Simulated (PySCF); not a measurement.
Gas-phase reaction: 2 WF₄NH + 4 HF → 2 WF₆ + 2 N + 3 H₂

Method: PySCF energies plus ideal-gas RRHO corrections (1 bar). † marks an energy on the PBE0/def2-TZVP geometry and frequencies; other levels use their own. MP2 freezes the core. Open shells (unrestricted): N (multiplicity 4); the rest are closed-shell singlets. W: scalar-relativistic def2 core potential, no spin-orbit coupling. WF₄NH: computed as isolated molecules; such fragments, hydroxides, amides, oligomers or adducts are transient or little studied in the gas. MP2 isn't extrapolated to the basis-set limit; its ΔH°(298 K) is 769.5 kJ in def2-SVP and 888.3 kJ in def2-TZVPP. The harmonic model lacks anharmonicity and excited electronic states, which grow with temperature; levels with a mode under 35 cm⁻¹ are left out. Soft modes under 120 cm⁻¹ make the harmonic entropy rough for WF₄NH.

| level | ΔE electronic, kJ | ΔH°(298 K), kJ | ΔS°(298 K), J/K | ΔG°(600 K), kJ |
|---|---|---|---|---|
| BLYP/def2-TZVP† | 815 | 757 | 15 | 744 |
| HF/def2-TZVP† | 368 | 310 | 15 | 298 |
| M06-2X/def2-TZVP† | 869 | 811 | 15 | 799 |
| MP2/def2-SVP† | 827 | 769 | 15 | 757 |
| PBE/def2-TZVP† | 869 | 812 | 15 | 799 |
| PBE0/def2-QZVP† | 875 | 817 | 15 | 805 |
| PBE0/def2-TZVP | 850 | 793 | 15 | 780 |
| LDA/def2-TZVP† | 990 | 932 | 15 | 920 |
ΔH° is lowest at HF/def2-TZVP† and highest at LDA/def2-TZVP†. No reference value is set beside these.
